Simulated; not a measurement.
# Tl2Cl (built on the sites of a database entry of Ag2F): phonons and vibrational spectra, part 2 of 2

How does Tl2Cl (built on the sites of a database entry of Ag2F) vibrate, and is this structure a minimum?

DFT r2SCAN, scalar-relativistic, plane waves, PAW.

So far. Step 4 (Tight relaxation): The largest force component left is 0.039 meV/Å and the pressure is 0.000 GPa, within the tolerances set. The cell now holds 29.37 Å³/atom. Step 5 (Zone-centre response): Before it was imposed, the acoustic sum rule was missed by 1.0e-4 eV/Å². Small misses are needed for a sound result but don't prove that mesh and cutoff are converged. The lowest optical mode is real, 22.4 cm⁻¹. The relaxed cell has a = 3.699, c = 7.438 Å (conventional setting).

The structure was built from a prototype and need not be the compound's stable phase.

### Step 6. Response at finite wavevector

The mesh has a single point along some directions, so zone-edge points there are not solved. Linear response on a 2×2×1 q mesh gives force constants as far as a supercell of that size would.

Contents of input.yaml:

```yaml
crystal:
  lattice:
    - [3.6985790965, 0.0, 0.0]
    - [-1.8492895483, 3.2030634555, 0.0]
    - [0.0, 0.0, 7.4384866176]
  atoms:
    - { symbol: Tl, position: [0.6666666667, 0.3333333333, 0.3021164762] }
    - { symbol: Tl, position: [0.3333333333, 0.6666666667, 0.6978835238] }
    - { symbol: Cl, position: [0.0, 0.0, 0.0] }
kpoints:
  mp_grid: { grid: [16, 16, 6] }
hamiltonian:
  xc: r2scan
scf:
  occupations: { method: methfessel_paxton, width: 0.2 }
output:
  eigenvalues: true
phonons:
  method: dfpt
  qmesh: [2, 2, 1]
  temperatures: { t_max: 1000, t_step: 50 }
  qpath:
    path:
      - [[0.0, 0.0, 0.0], [0.5, 0.0, 0.0], [0.33333333, 0.33333333, 0.0], [0.0, 0.0, 0.0], [0.0, 0.0, 0.5], [0.5, 0.0, 0.5], [0.33333333, 0.33333333, 0.5], [0.0, 0.0, 0.5]]
      - [[0.5, 0.0, 0.5], [0.5, 0.0, 0.0]]
      - [[0.33333333, 0.33333333, 0.5], [0.33333333, 0.33333333, 0.0]]
    npoints: 10
```

Launch:

```bash
> dft run input.yaml --threads 8 --pin off --max-ram 14336MiB --backend cpu --events-out ev --progress --plain --runs-dir out
```

Numbers of over 12 decimals in the logs are rounded to 6 here.

Output:

```text
[...]
Crystal: 3 atoms, lattice volume = 88.122 Å³
Basis set: ecut = 500 eV, 2259 PW (Γ), exchange–correlation on 135×135×300 points (125 copies of the dense FFT grid, shifted against one another)
Bands: 21, of which v1, the nominal top of the filled ones, is band 17 counted from 1 (16 counted from 0)
Symmetry: 12 space group operations
k-points: 418 of 1536 (irreducible under 2 space group operations, time reversal used)
[...]
SCF iter   1: F=—  HF=-24002.519513 eV  |F-HF|=—  |Δ(HF+E_count)|=         —  Δρ=8.27e-3  dr2=7.28e-2  dr2_τ=1.11e-2  ethr=1.77e-3  ⟨swp⟩=5.2  Hψ=40742  notcnv=0
[...]
SCF iter  12: F=-24002.503361 eV  HF=-24002.503361 eV  |F-HF|=7.28e-12  |Δ(HF+E_count)|=    0.00e0  S|Δr|=    0.00e0  Δρ=3.06e-8  dr2=9.08e-13  dr2_τ=7.20e-14  ethr=1.00e-12  ⟨swp⟩=6.3  Hψ=38460  notcnv=0
SCF 1 converged in 12 iterations: F = -24002.503361 eV  dr2 = 9.08e-13
[...]
phonons: the bands overlap, so this run is a metal and interpolates without the dipole-dipole term. If the crystal is really an insulator or semiconductor, its LO-TO splitting is missing
[...]
NSCF: frozen V_eff on 162 k-points
[...]
SCF converged after 12 iterations
[...]
Free energy (F): -24002.503361 eV
[...]
Internal energy: -24002.502884 eV  (E = F + TS)
E sigma→0 (E₀):  -24002.503242 eV
Entropy (-TS):   -0.000477 eV (-0.159 meV/atom)
Fermi energy:    8.019751 eV
[...]
--- Band table (eV; the first three rows and the last of 418) ---
  k-point 0: bands = [... 13 lower, 4.7543, 4.7543, 5.1543, 8.0724, 14.3355, 14.3355, 14.6351, 14.7084]
  k-point 1: bands = [... 13 lower, 4.6802, 4.7532, 4.7532, 8.5955, 13.6304, 14.4199, 14.4199, 15.5624]
  k-point 2: bands = [... 13 lower, 3.8181, 4.7511, 4.7511, 9.6128, 12.5494, 14.6632, 14.6632, 15.4691]
  k-point 417: bands = [... 13 lower, 3.5031, 3.9498, 4.3761, 7.9706, 8.5459, 10.1873, 11.1223, 11.1802]
[...]
ASR residual: 1.046e-4 → 0.000e0 eV/Å²; symmetrization residual: 2.163e-5 eV/Å²
  ASR residual per site (eV/Å²): 2.63e-5 2.63e-5 1.05e-4
  Γ frequencies (cm⁻¹): 0.00 0.00 0.00 22.25 22.25 63.26 63.26 76.61 100.26
--- Phonons (arbitrary-q DFPT): 2 irreducible q on the 2×2×1 mesh ---
  q = [0.0000, 0.0000, 0.0000] (star 1, of the zone-centre solve; hermiticity 1.73e-5, symmetrization 4.21e-7): -0.00 0.00 0.00 22.25 22.25 63.26 63.26 76.61 100.26
  q = [0.0000, -0.5000, 0.0000] (star 3, 6 solved perturbations on 418 of 1536 k-point pairs; hermiticity 9.73e-6, symmetrization 4.93e-10): 25.30 30.46 30.80 40.08 52.63 61.63 95.83 117.55 154.96
  sum rule: each row above includes the acoustic sum rule's correction from the zone centre's row sums; it moved no ω² by more than (0.90 cm⁻¹)²
  mesh force constants: q→R imaginary residual 1.24e-17; ASR residual 1.046e-4 → 0.000e0 eV/Å²; symmetrization residual 8.882e-16 eV/Å²
  interpolated dispersion: 93 rows × 9 modes
  density of states and harmonic sums: on the 20×20×9 q-mesh, interpolated from the force constants of a 2×2×1 supercell (no non-analytic term)
  largest difference from the sums on the solved wave vectors: F 2.02e-1 eV, S 2.67e-4 and C_V 6.46e-5 eV/K
  zero-point energy: 0.035253 eV/cell   skipped modes (ω ≤ 0): 3   left out of the sums: 9.26e-5 of the cell's modes: C_V's classical limit lies that fraction below 3 k_B per atom; for a crystal, a wire or a layer, F and S can be off by more, and a phonons.interpolated_qmesh denser along its periods is the remedy for the sampling
```

Wall time 18 min (8 threads of Arm Neoverse N1, shared host); peak memory 3.9 GiB.

Numbers from this step:

```yaml
sum_rule_residual_before_enforcement: 1.05e-4 eV/Å²
highest_optical_mode_at_the_zone_centre_no_lo_to_term: 100.3 cm⁻¹
lowest_optical_zone_centre_mode: 22.25 cm⁻¹
lowest_mode_on_the_q_mesh_acoustic_modes_at_gamma_apart: 22.25 cm⁻¹
highest_frequency_at_a_solved_wavevector_no_lo_to_term_at_gamma: 155.0 cm⁻¹
```

Frequencies (cm⁻¹) solved at each irreducible wavevector; negative means imaginary. Frequencies by wavevector, by row:

| q in reciprocal lattice units | star | mode 1 | mode 2 | mode 3 | mode 4 | mode 5 | mode 6 | mode 7 | mode 8 | mode 9 |
| --- | --- | --- | --- | --- | --- | --- | --- | --- | --- | --- |
| 0 0 0 | 1 | 0 | 0 | 0 | 22.2 | 22.2 | 63.3 | 63.3 | 76.6 | 100.3 |
| 0 -0.5 0 | 3 | 25.3 | 30.5 | 30.8 | 40.1 | 52.6 | 61.6 | 95.8 | 117.5 | 155 |

Symmetry leaves 2 wavevectors to solve. The lowest mode among them, the acoustic zeros apart, lies at Γ and is real, 22.2 cm⁻¹.

### Step 7. Another isotope, element Cl, natural mass 35.45 amu

An isotope changes the mass and not the force constants, so no new electronic calculation is needed; the shifts show which modes move this element.

The same force constants with the mass of Cl changed from 35.450 to 36.966 u (phonopy, no LO-TO term). Both lists are sorted by frequency; levels can cross, so a row need not hold one and the same mode. Modes under 3 cm⁻¹ are left out. Isotope shifts, by row:

| q | rank | natural mass (cm⁻¹) | changed mass (cm⁻¹) |
| --- | --- | --- | --- |
| 0 0 0 | 4 | 22.25 | 22.25 |
| 0 0 0 | 5 | 22.25 | 22.25 |
| 0 0 0 | 6 | 63.26 | 62.05 |
| 0 0 0 | 7 | 63.26 | 62.05 |
| 0 0 0 | 8 | 76.61 | 76.61 |
| 0 0 0 | 9 | 100.3 | 98.35 |
| 0 -0.5 0 | 1 | 25.3 | 25.3 |
| 0 -0.5 0 | 2 | 30.46 | 30.45 |
| 0 -0.5 0 | 3 | 30.8 | 30.77 |
| 0 -0.5 0 | 4 | 40.08 | 40.08 |
| 0 -0.5 0 | 5 | 52.63 | 52.62 |
| 0 -0.5 0 | 6 | 61.63 | 61.63 |
| 0 -0.5 0 | 7 | 95.83 | 93.91 |
| 0 -0.5 0 | 8 | 117.5 | 115.2 |
| 0 -0.5 0 | 9 | 155 | 151.8 |

A mode of this element alone would shift by -2.07 %. The highest zone-centre frequency without the field goes from 100.3 to 98.3 cm⁻¹ (-1.9 %). The product of the frequency ratios over all optical modes at Γ is 0.944; the product rule, (m/m′)^(3k/2) (M′/M)^(3/2) with k = 1 such atoms and M the mass of the cell, gives 0.944.

### Step 8. Another isotope, element Tl, natural mass 204.38 amu

The same for Tl, from 204.38 to 202.97 u.

A mode of this element alone would shift by +0.35 %. The highest zone-centre frequency without the field goes from 100.3 to 100.3 cm⁻¹ (+0.0 %). The product of the frequency ratios over all optical modes at Γ is 1.012; the product rule, (m/m′)^(3k/2) (M′/M)^(3/2) with k = 2 such atoms and M the mass of the cell, gives 1.011.

### Step 9. Summary of results

| Item | Value |
| --- | --- |
| space group after relaxation (within 0.01 Å) | P-3m1 |
| volume per atom | 29.4 Å³ |
| electronic character | no gap on this mesh |
| highest optical mode at the zone centre (no LO-TO term) | 101 cm⁻¹ |
| lowest optical zone-centre mode | 22.4 cm⁻¹ |
| lowest mode on the q mesh (acoustic modes at Γ apart) | 22.2 cm⁻¹ |
| imaginary modes on the 2×2×1 q mesh | none |

In words: The structure is a minimum as far as tested: no mode is imaginary at the 2 irreducible wavevectors of the 2×2×1 mesh, and the softest away from the acoustic zeros lies at 22 cm⁻¹. The optical modes at Γ span 22 to 101 cm⁻¹. The highest mode in this list at Γ, 100.5 cm⁻¹, is mostly motion of Cl (92 % of the kinetic energy). The q mesh is too sparse to interpolate, so only the solved wavevectors are given. With no gap, or one that is small against the smearing, the frequencies hang on the k mesh and the smearing, most of all near Kohn anomalies. The phonon runs are without spin polarisation, although the cell has an odd electron count. Spin-orbit coupling is left out, which can matter for the heavy elements here. The starting cell was built on a prototype and not taken from a measurement, so the phase need not exist. These are harmonic frequencies at zero temperature: anharmonic shifts, linewidths and thermal expansion are left out.

[Logs are printed without paths, hosts, clocks, repeated set-up lines and the standing remarks that a program may print on its own settings, such as how far it seeks lower states.]

[Hosts, paths, dates, database ids (printed as entryN), source tags and the programs' standing remarks are cut or masked in the printed files.]
